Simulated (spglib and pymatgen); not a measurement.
```cif
data_Cl2Lu2O8W2
_chemical_formula_sum 'Lu2 W2 Cl2 O8'
_space_group_name_H-M_alt 'P-1'
_space_group_IT_number 2
_space_group_name_Hall '-P 1'
_cell_length_a 5.98628
_cell_length_b 6.53533
_cell_length_c 6.95966
_cell_angle_alpha 73.443
_cell_angle_beta 77.167
_cell_angle_gamma 70.707
loop_
_atom_site_label
_atom_site_type_symbol
_atom_site_symmetry_multiplicity
_atom_site_Wyckoff_symbol
_atom_site_fract_x
_atom_site_fract_y
_atom_site_fract_z
_atom_site_occupancy
Lu1 Lu 2 i 0.24136 0.20199 0.86747 1
W1 W 2 i 0.37811 0.35617 0.26516 1
Cl1 Cl 2 i 0.00410 0.02723 0.22418 1
O1 O 2 i 0.34777 0.25562 0.53504 1
O2 O 2 i 0.57670 0.53062 0.19126 1
O3 O 2 i 0.08856 0.52019 0.19270 1
O4 O 2 i 0.47736 0.12436 0.13225 1
```

Compute the powder pattern for Cu Kα1 radiation (λ = 1.54056 Å).

Simulated powder pattern, Cu Kα1, λ = 1.54056 Å (kinematic, ideal powder, no thermal factors, no anomalous dispersion; the 30 strongest lines at most, above 1 %, up to 2θ = 90°):

```
2θ (°)  I/Imax (%)                hkl
------  ----------  -----------------
13.40           34              (001)
15.83           23              (100)
18.32           39              (110)
19.09           19              (111)
24.64          100           (1 -1 0)
25.94           59           (1 1 -1)
26.98           31              (002)
27.65           36              (012)
28.34           40              (121)
29.38           32              (102)
29.70         10.0              (021)
29.74          7.6              (020)
30.63           31              (211)
33.37           21              (122)
35.56           20           (0 -2 1)
35.83           18              (212)
35.96           15           (-1 1 2)
36.59           16           (-2 0 1)
43.58           12           (2 2 -1)
44.11          8.7           (-1 2 2)
44.13           12              (031)
45.14           15              (231)
46.38          9.4           (-1 0 3)
47.09           12           (0 -1 3)
47.49           12              (321)
47.55           13           (2 -1 2)
48.80           13        (301)+(300)
50.52           14           (2 -2 0)
56.93           13  (-2 2 2)+(1 -3 1)
60.68          8.3           (1 -2 3)
```

Coordinates from mp-1103690 of the Materials Project (computed, not measured). Analysis: spglib and pymatgen, 0.01 Å.
